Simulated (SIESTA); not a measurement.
Band structure of LiMg6Mo (P1, 8 atoms in the cell).

```xyz
8
Lattice="4.9217 0.0000 0.0000 0.0000 3.0548 5.3333 0.0000 -3.0548 5.3333" Properties=species:S:1:pos:R:3 pbc="T T T"
Li     0.0294    -0.0275     9.8342
Mg     0.1742     1.4212     6.9089
Mg    -0.0353    -1.3907     7.2150
Mg     0.0490    -0.1382     4.5370
Mg     2.3988     1.5191     3.4469
Mg     2.4726    -1.5344     3.5050
Mg     2.4552     0.0936     0.8567
Mo     2.2995     0.0570     6.3625
```

Level of theory: GGA PBEsol, numerical atomic orbitals DZP, PseudoDojo PBEsol standard norm-conserving potentials (rewritten from UPF to PSML) (SIESTA 5.4.2).

Settings: XC.functional = GGA; XC.authors = PBEsol; potentials = PseudoDojo PBEsol standard; PAO.BasisSize = DZP; PAO.EnergyShift = 0.01 Ry; MeshCutoff = 350 Ry; kgrid.MonkhorstPack = 3 3 3; OccupationFunction = FD; ElectronicTemperature = 0.05 eV; PAO.Polarization.NonPerturbative = true; MaxSCFIterations = 150; SCF.Mixer.Method = Pulay; SCF.Mixer.Weight = 0.1; SCF.Mixer.History = 8.

The starting cell comes from a database of computed structures (which also holds hypothetical and non-ambient phases and stackings), without a prior relaxation at this level. Its atoms were displaced at random from the sites of space group no. 38. Spin polarisation is off. Values carry the incompleteness of an atom-centred basis.

Levels in eV from the Fermi level, bands 36 to 41:
```json
[
 {"point": "Γ", "36": "-1.55", "37": "-1.11", "38": "-0.54", "39": "-0.44", "40": "0.01", "41": "0.88"},
 {"point": "X", "36": "-1.03", "37": "-0.95", "38": "0.58", "39": "0.94", "40": "1.07", "41": "1.31"},
 {"point": "S", "36": "-0.88", "37": "-0.56", "38": "0.18", "39": "0.45", "40": "0.97", "41": "1.70"},
 {"point": "R", "36": "-1.29", "37": "-1.19", "38": "-0.65", "39": "-0.22", "40": "0.29", "41": "0.75"},
 {"point": "A", "36": "-0.81", "37": "-0.52", "38": "-0.37", "39": "-0.28", "40": "0.26", "41": "0.90"},
 {"point": "Z", "36": "-0.92", "37": "-0.81", "38": "-0.63", "39": "-0.52", "40": "-0.21", "41": "-0.07"},
 {"point": "Y", "36": "-0.86", "37": "-0.66", "38": "0.17", "39": "0.37", "40": "1.00", "41": "1.73"},
 {"point": "X1", "36": "-1.03", "37": "-0.95", "38": "0.58", "39": "0.94", "40": "1.07", "41": "1.31"},
 {"point": "A1", "36": "-0.81", "37": "-0.52", "38": "-0.37", "39": "-0.28", "40": "0.26", "41": "0.90"},
 {"point": "T", "36": "-1.35", "37": "-1.20", "38": "-0.56", "39": "-0.23", "40": "0.32", "41": "0.72"}
]
```

Bands cross the Fermi level along this path, so the cell is metallic at this level.

Higher empty bands are left out: an atom-centred basis made for the valence describes them poorly.
